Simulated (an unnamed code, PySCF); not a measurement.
Gas-phase reaction (SMILES): FC(F)(F)CCl -> [CH2]Cl + F[C](F)F; the C-C bond at the site shown breaks (other sites are not compared here).

Geometries: B3LYP-D3(BJ)/def2-TZVP minima from the unnamed code, one conformer each, not searched for the lowest. Correlated levels leave the core frozen unless marked. UHF or UKS for open shells. Spin-orbit coupling is left out. Non-relativistic. Basis-set limits of correlation are two-point, X^-3; Hartree-Fock from the larger set. [CCSD(T)-MP2]/basis is that difference in the basis named. Thermal terms are rigid-rotor harmonic-oscillator values from B3LYP-D3(BJ) frequencies (unnamed code or PySCF) at 298.15 K and 1 atm. 1 Eh = 627.5095 kcal/mol. Electronic entropy comes from spin alone.

```csv
species,"E, RI-MP2/CBS(aug-cc-pV(T+d)Z,aug-cc-pV(Q+d)Z)+[CCSD(T)-MP2]/aug-cc-pV(T+d)Z (unnamed code) (Eh)","E, PBE0-D4/def2-TZVPD (unnamed code + dftd4) (Eh)",H - E (Eh),G - E (Eh)
FC(F)(F)CCl,-836.46159,-836.81870,0.05018,0.01312
[CH2]Cl,-498.95823,-499.27284,0.02709,-0.00096
F[C](F)F,-337.34354,-337.39577,0.01637,-0.01369
```

**Question.** Work out ΔE and ΔH, ΔG, ΔS and the equilibrium constant at 298.15 K at the first level, then ΔH at the second.

**Answer.** 
1. ΔE = [(-498.95823) + (-337.34354)] - [(-836.46159)] = 0.15982 Eh = 100.3 kcal/mol at RI-MP2/CBS(aug-cc-pV(T+d)Z,aug-cc-pV(Q+d)Z)+[CCSD(T)-MP2]/aug-cc-pV(T+d)Z.
2. The terms H - E add up to -0.00672 Eh, so ΔH = (0.15982 + (-0.00672))×627.5095 = 96.1 kcal/mol.
3. The terms G - E add up to -0.02777 Eh, so ΔG = 82.9 kcal/mol, and ΔS = (-0.00672 - (-0.02777))×627509.5/298.15 = 44.3 cal/(mol K).
4. log10 K = -ΔG/(RT ln 10) = -60.8, with RT ln 10 = 1.3642 kcal/mol.
5. With ΔH and ΔS taken as constant, ΔG changes sign near ΔH/ΔS = 2170 K, a rough figure that leaves out heat capacities.
6. At PBE0-D4/def2-TZVPD the same steps give ΔE = 94.2 and ΔH = 90.0 kcal/mol, a shift of -6.1 from the first level.
7. These values are not checked against measurement here, since the tables used lack a sound gas-phase enthalpy of formation for at least one species.
